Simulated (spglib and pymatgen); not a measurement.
## ZrCuSn in Pnma

Space group Pnma (No. 62); a = 6.6938 Å, b = 4.3263 Å, c = 7.7185 Å, α = β = γ = 90.00°

```tsv
atom	site	symmetry	x	y	z
Zr	4c	.m.	0.0001	0.2500	0.2119
Cu	4c	.m.	0.1933	0.7500	0.4128
Sn	4c	.m.	0.2189	0.2500	0.5873
```

Question: How many optical modes are there at Γ, of which symmetry, and which show in IR and Raman spectra?

Answer: Point group mmm, 12 atoms in the primitive cell, 36 modes. Γ = 6Ag + 3B1g + 6B2g + 3B3g + 3Au + 6B1u + 3B2u + 6B3u. Acoustic: B1u + B2u + B3u. IR active: 5B1u + 2B2u + 5B3u. Raman active: 6Ag + 3B1g + 6B2g + 3B3g. Silent: 3Au. (Labels as in phonopy's character tables, standard setting.)

Structure: Materials Project mp-1101867, relaxed with DFT. By spglib and pymatgen, symprec 0.01 Å.
